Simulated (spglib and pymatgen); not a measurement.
# SrLaTaMnO6: a form to analyse

```cif
data_La2Mn2O12Sr2Ta2
_chemical_formula_sum 'Sr2 La2 Ta2 Mn2 O12'
_space_group_name_H-M_alt 'Pc'
_space_group_IT_number 7
_space_group_name_Hall 'P -2yc'
_cell_length_a 5.70962
_cell_length_b 5.86596
_cell_length_c 9.92389
_cell_angle_alpha 90.000
_cell_angle_beta 125.018
_cell_angle_gamma 90.000
loop_
_atom_site_label
_atom_site_type_symbol
_atom_site_symmetry_multiplicity
_atom_site_Wyckoff_symbol
_atom_site_fract_x
_atom_site_fract_y
_atom_site_fract_z
_atom_site_occupancy
Sr1 Sr 2 a 0.49420 0.71160 0.25140 1
La1 La 2 a 0.01580 0.19580 0.25460 1
Ta1 Ta 2 a 0.75120 0.74540 0.00045 1
Mn1 Mn 2 a 0.25260 0.25660 0.00120 1
O1 O 2 a 0.91360 0.21840 0.73850 1
O2 O 2 a 0.50280 0.02080 0.95260 1
O3 O 2 a 0.06600 0.05340 0.53730 1
O4 O 2 a 0.41250 0.43780 0.45170 1
O5 O 2 a 0.97960 0.45780 0.05040 1
O6 O 2 a 0.61140 0.27860 0.26170 1
```

Problem. Compute the powder pattern for neutron radiation (λ = 1.5401 Å).

Solution. Simulated powder pattern, neutron, λ = 1.5401 Å (kinematic, ideal powder, no thermal factors, coherent scattering alone; the 30 strongest lines at most, above 1 %, up to 2θ = 90°):

```tsv
2θ (°)	d (Å)	I/Imax (%)	hkl
18.63	4.756	53	(011)
18.96	4.676	20	(100)
18.99	4.668	28	(-1 0 2)
34.91	2.567	16	(-2 1 2)
36.11	2.485	31	(120)
36.65	2.449	38	(-2 1 1)
36.70	2.446	40	(-1 0 4)
37.78	2.378	100	(022)
38.46	2.338	42	(200)
38.53	2.334	39	(-2 0 4)
44.22	2.046	75	(-2 2 2)
44.54	2.032	43	(004)
48.36	1.880	14	(122)
50.54	1.804	21	(130)
55.47	1.655	25	(-3 1 1)
55.55	1.653	15	(-3 1 5)
58.23	1.583	19	(-2 3 1)
58.87	1.567	14	(-3 2 2)
59.05	1.563	16	(-1 0 6)
64.53	1.443	24	(222)
64.62	1.441	21	(-2 2 6)
65.66	1.420	17	(-1 4 1)
67.53	1.385	26	(-2 3 5)
67.83	1.380	38	(124)
68.14	1.375	26	(-3 2 6)
68.15	1.374	21	(213)
68.54	1.368	16	(-4 1 3)
77.25	1.234	22	(-4 1 7)
85.19	1.138	21	(-1 5 2)
86.79	1.121	15	(-5 1 5)
```

Coordinates from mp-684742 of the Materials Project (computed, not measured). (spglib and pymatgen; tolerance 0.01 Å.)
